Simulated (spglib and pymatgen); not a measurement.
```
YbRu2
1.0
    5.21839     0.00000     0.00000
   -2.60919     4.51926     0.00000
    0.00000     0.00000     8.87282
Yb Ru
4 8
Cartesian
  0.00000   3.01284   3.86376
  2.60919   1.50642   5.00906
  2.60919   1.50642   8.30017
  0.00000   3.01284   0.57265
  0.00000   0.00000   4.43641
  0.00000   0.00000   0.00000
  3.87377   0.77632   2.21821
 -1.26457   3.74294   6.65462
  1.26457   3.74294   6.65462
  1.34462   0.77632   2.21821
  2.60919   2.96662   2.21821
  0.00000   1.55264   6.65462
```

Question: Give the reciprocal lattice vectors (with 2π) and the volume of the Brillouin zone.

Answer: rows in 1/Å:
```
1.2040  0.6952  0.0000
0.0000  1.3903  0.0000
0.0000  0.0000  0.7081
```

Zone volume 1.185 Å⁻³.

Question: Reduce the Γ-centred 12×12×6 Monkhorst–Pack mesh by symmetry and time reversal: how many points are left?

Answer: 76 of 864.

Question: Give a standard band path and its points in this reciprocal basis.

Answer: One answer among several that fit: the path of Hinuma et al. (seekpath, lattice type hP2): Γ–M, M–K, K–Γ, Γ–A, A–L, L–H, H–A, L–M, H–K.

| point | k1 | k2 | k3 |
|---|---|---|---|
| Γ | 0.0000 | 0.0000 | 0.0000 |
| M | 0.5000 | 0.0000 | 0.0000 |
| K | 0.3333 | 0.3333 | 0.0000 |
| A | 0.0000 | 0.0000 | 0.5000 |
| L | 0.5000 | 0.0000 | 0.5000 |
| H | 0.3333 | 0.3333 | 0.5000 |

The structure is the DFT-relaxed one (GGA, GGA+U or r2SCAN) of Materials Project entry mp-1102295. Worked out with spglib and pymatgen to 0.01 Å.
